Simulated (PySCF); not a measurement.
Computed IR spectrum (relative IR intensity) of a molecule C2H6FNSi. Geometry: PBE-D3(BJ)/def2-SVP. One conformer was computed; it need not be the lowest. These are PySCF with PBE-D3(BJ)/def2-SVP values and carry that method's errors. Frequencies are harmonic and unscaled.

Lines under 2 % of the strongest are left out, and lines within 2 cm⁻¹ are merged.

ν (cm⁻¹): 280 (w), 322 (w), 402 (vw), 405 (vs), 504 (w), 649 (w), 712 (m), 793 (m), 851 (m), 873 (s), 912 (vs), 961 (w), 973 (w), 1010 (w), 1366 (w), 1490 (m), 1621 (w), 2195 (s), 3051 (w), 3148 (vw), 3494 (w), 3592 (w) (against the strongest line: vs over 80 %, s over 45 %, m over 15 %, w over 4 %, vw less)

Task: Identify the compound among the candidates.
A) C/N=C\[SiH2]F
B) C=C(F)[SiH2]N
C) FC/N=C\[SiH3]
D) C=C[SiH](N)F

Result: D, C=C[SiH](N)F
